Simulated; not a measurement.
Someone proposes this structure and relaxes it. [B(Me)3]+ (intended: bonds 3 B–C, 9 C–H), reference geometry (rough parent molecule geometry).

```xyz
13

B     -0.0005     0.0030     0.0055
C      1.5233    -0.1390    -0.3793
H      1.9109    -1.1363    -0.1792
H      2.1088     0.5381     0.2439
H      1.7469     0.1103    -1.4140
C     -0.5481    -0.6673     1.3248
H     -1.1804    -1.5157     1.0606
H     -1.1844     0.0086     1.8937
H      0.2266    -1.0409     1.9902
C     -0.9753     0.8096    -0.9379
H     -1.9670     0.9741    -0.5233
H     -1.1019     0.2755    -1.8799
H     -0.5590     1.7799    -1.2051
```
Charge +1, spin multiplicity 2.

### Question
Describe the outcome of relaxing it with B3LYP (VWN5)/def2-TZVP, unrestricted.

### Answer
After 24 energy evaluations the energy has fallen by 0.85 eV and the intended bonds are there. The end point (Cs): minimum.

Final geometry:
Bonds (Å): B1–C2 1.530, B1–C6 1.866, B1–C10 1.516, C2–H3 1.094, C2–H4 1.094, C2–H5 1.103, C6–H7 1.089, C6–H8 1.089, C6–H9 1.082, C10–H11 1.089, C10–H12 1.101, C10–H13 1.101; angles (°): C2–B1–C6 105.5, C2–B1–C10 141.8, C6–B1–C10 112.7, B1–C2–H3 112.8, B1–C2–H4 113.0, B1–C2–H5 105.8, H3–C2–H4 107.8, H3–C2–H5 108.6, H4–C2–H5 108.6, B1–C6–H7 97.7, B1–C6–H8 97.5, B1–C6–H9 108.8, H7–C6–H8 116.1, H7–C6–H9 116.3, H8–C6–H9 116.3, B1–C10–H11 118.3, B1–C10–H12 107.1, B1–C10–H13 107.2, H11–C10–H12 108.4, H11–C10–H13 108.5, H12–C10–H13 106.8.

Another start of this set ends 0.008 eV lower at this level (same bonds; that end against this one: B–C 1.51/1.63 against 1.52/1.53/1.87 Å; sorted bond angles differing by up to 16°; C–B–C–H torsions 4/5/29/52° against 0/1/57/58°, perhaps another electronic state; Cs). At the end point <S²> = 0.75. Bonds are judged by distance (1.2 times the sum of covalent radii, 1.32 for bridging hydrogen, 1.5 where pieces are held stiffly; atoms across a flat four-ring of two O, N, S or halogen bridges, and doubly bridged s-block atoms, are not joined).
